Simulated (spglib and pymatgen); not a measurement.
```cif
data_Cs2Ho2O4
_chemical_formula_sum 'Cs2 Ho2 O4'
_space_group_name_H-M_alt 'P63/mmc'
_space_group_IT_number 194
_space_group_name_Hall '-P 6c 2c'
_cell_length_a 3.51147
_cell_length_b 3.51147
_cell_length_c 13.65629
_cell_angle_alpha 90.000
_cell_angle_beta 90.000
_cell_angle_gamma 120.000
loop_
_atom_site_label
_atom_site_type_symbol
_atom_site_symmetry_multiplicity
_atom_site_Wyckoff_symbol
_atom_site_fract_x
_atom_site_fract_y
_atom_site_fract_z
_atom_site_occupancy
Cs1 Cs 2 d 0.66667 0.33333 0.25000 1
Ho1 Ho 2 a 0.00000 0.00000 0.00000 1
O1 O 4 f 0.33333 0.66667 0.08172 1
```

Task: With the formal charges Cs +1, Ho +3, O -2, give the electrostatic site potentials and the Ewald energy per formula unit.

Result: Ewald energy -90.89 eV per CsHoO2 (-8769 kJ/mol). Potentials: Cs (2d) -8.66 V, Ho (2a) -30.53 V, O (4f) 20.38 V (zero of potential: the cell average). This is the point-charge term alone, without repulsion, polarisation or covalency.

The structure is the DFT-relaxed one (GGA, GGA+U or r2SCAN) of Materials Project entry mp-754154. (spglib and pymatgen; tolerance 0.01 Å.)
